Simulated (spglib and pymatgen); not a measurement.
## RbVF$_{3}$ structure problem

An unreduced description of a crystal follows.

```cif
data_F3RbV
_chemical_formula_sum 'F3 Rb1 V1'
_space_group_name_H-M_alt 'P 1'
_space_group_IT_number 1
_cell_length_a 5.91375
_cell_length_b 7.24283
_cell_length_c 4.18165
_cell_angle_alpha 54.736
_cell_angle_beta 45.000
_cell_angle_gamma 35.264
loop_
_space_group_symop_operation_xyz
  'x, y, z'
loop_
_atom_site_label
_atom_site_type_symbol
_atom_site_fract_x
_atom_site_fract_y
_atom_site_fract_z
_atom_site_occupancy
F1 F 0.88137 0.89362 0.11102 1
F2 F 0.38137 0.39362 0.61102 1
F3 F 0.88137 0.39362 0.61102 1
Rb1 Rb 0.38137 0.89362 0.11102 1
V1 V 0.38137 0.39362 0.11102 1
```

Problem. Find the space group, the conventional cell and the occupied Wyckoff positions.

Solution. Cubic, point group m-3m, Pearson symbol cP5, cubic perovskite structure; the primitive cell holds 5 atoms. Sites, in one of the equivalent choices of origin:

Space group Pm-3m (No. 221); a = 4.1816 Å, b = 4.1816 Å, c = 4.1816 Å, α = 90.00°, β = 90.00°, γ = 90.00°

```json
[
 {"atom": "Rb", "site": "1a", "symmetry": "m-3m", "x": "0.0000", "y": "0.0000", "z": "0.0000"},
 {"atom": "V", "site": "1b", "symmetry": "m-3m", "x": "0.5000", "y": "0.5000", "z": "0.5000"},
 {"atom": "F", "site": "3c", "symmetry": "4/mm.m", "x": "0.0000", "y": "0.5000", "z": "0.5000"}
]
```

The structure is the DFT-relaxed one (GGA, GGA+U or r2SCAN) of Materials Project entry mp-556424. Worked out with spglib and pymatgen to 0.01 Å.
